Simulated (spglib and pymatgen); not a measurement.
**CsAlBr₄: one structure**

```cif
data_Al4Br16Cs4
_chemical_formula_sum 'Cs4 Al4 Br16'
_space_group_name_H-M_alt 'Pnma'
_space_group_IT_number 62
_space_group_name_Hall '-P 2ac 2n'
_cell_length_a 12.25044
_cell_length_b 7.57379
_cell_length_c 10.00449
_cell_angle_alpha 90.000
_cell_angle_beta 90.000
_cell_angle_gamma 90.000
loop_
_atom_site_label
_atom_site_type_symbol
_atom_site_symmetry_multiplicity
_atom_site_Wyckoff_symbol
_atom_site_fract_x
_atom_site_fract_y
_atom_site_fract_z
_atom_site_occupancy
Cs1 Cs 4 c 0.18116 0.25000 0.16905 1
Al1 Al 4 c 0.07195 0.25000 0.69401 1
Br1 Br 8 d 0.08318 0.00472 0.83135 1
Br2 Br 4 c 0.09104 0.75000 0.41952 1
Br3 Br 4 c 0.22050 0.25000 0.55293 1
```

Task: List the strongest reflections for neutron radiation (λ = 1.5401 Å).

Result: Simulated powder pattern, neutron, λ = 1.5401 Å (kinematic, ideal powder, no thermal factors, coherent scattering alone; the 30 strongest lines at most, above 1 %, up to 2θ = 90°):

```tsv
2θ (°)	d (Å)	I/Imax (%)	hkl
16.95	5.224	27	(201)
22.48	3.951	54	(112)
26.16	3.402	67	(121)
26.32	3.383	44	(311)
27.66	3.221	29	(220)
27.69	3.218	32	(103)
28.18	3.163	81	(302)
29.09	3.066	70	(221)
29.23	3.052	23	(013)
29.55	3.019	21	(022)
30.46	2.932	51	(122)
30.49	2.929	41	(401)+(203)
31.47	2.839	21	(410)
36.61	2.452	32	(123)
40.66	2.217	23	(132)
44.31	2.042	21	(600)
46.92	1.934	21	(611)
47.99	1.893	50	(040)
48.96	1.858	100	(324)
52.19	1.751	60	(523)+(125)
54.17	1.691	21	(622)
54.74	1.675	32	(405)
56.59	1.625	47	(342)
57.93	1.590	26	(441)+(243)
58.79	1.569	31	(721)
67.37	1.388	21	(640)
75.73	1.255	40	(445)
78.10	1.222	45	(626)
83.38	1.158	26	(10 2 1)+(825)
84.97	1.140	38	(924)
```

The structure is the DFT-relaxed one (GGA, GGA+U or r2SCAN) of Materials Project entry mp-29103. Worked out with spglib and pymatgen to 0.01 Å.
